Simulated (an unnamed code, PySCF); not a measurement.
Stretching the C2–H5 bond in CHF3 (SMILES FC(F)F) (multiplicity 1 held, fragments rigid). Energies count from the point at 1.090 Å.
Geometry at that point (charge 0, multiplicity 1):
```xyz
5

F      1.11385    -0.58534    -0.10254
C      0.00642     0.02741     0.33827
F     -1.05857    -0.68586    -0.05316
F     -0.06256     1.24010    -0.22813
H      0.02705     0.11545     1.42478
```

U- levels take the lowest unrestricted solution at each point, which mixes spins at long bonds. Active spaces are followed from a long bond inwards. Curves can end on different states.

Frozen-core correlation. Rows in 3-21G, 6-31G* carry no dispersion term and start afresh at each structure (6-31G* with six Cartesian d functions). MP2/6-31G* freezes PySCF's default core.

Run with the unnamed code with Gaussian orbitals; PySCF for 3-21G rows, 6-31G* rows. Values without a source in brackets are computed.

Other levels give for the energy at R = 3.489 Å: U-PBE/cc-pVTZ 107.53; U-B3LYP/cc-pVTZ 111.32; U-wB97X-V/cc-pVTZ 113.15; FIC-MRCISD+Q on CASSCF(2,2)/cc-pVTZ 114.51 kcal/mol.

Problem. What do these common cheap choices give for the same quantity: R-HF/3-21G, R-HF/6-31G*, U-HF/6-31G*, R-BP86/6-31G*, R-B3LYP/6-31G*, R-MP2/6-31G*?

Solution. R-HF/3-21G 212.15; R-HF/6-31G* 211.81; U-HF/6-31G* 92.01; R-BP86/6-31G* 133.75; R-B3LYP/6-31G* 151.43; R-MP2/6-31G* 134.36 kcal/mol. They span 92.01 to 212.15 kcal/mol.

Doubts at one or more of the structures used: a restricted determinant that unrestricted orbitals would lower (R-HF/3-21G, R-HF/6-31G*, R-BP86/6-31G*, R-B3LYP/6-31G*, R-MP2/6-31G*); a spin-contaminated determinant (U-HF/6-31G*, U-PBE/cc-pVTZ, U-B3LYP/cc-pVTZ, U-wB97X-V/cc-pVTZ).
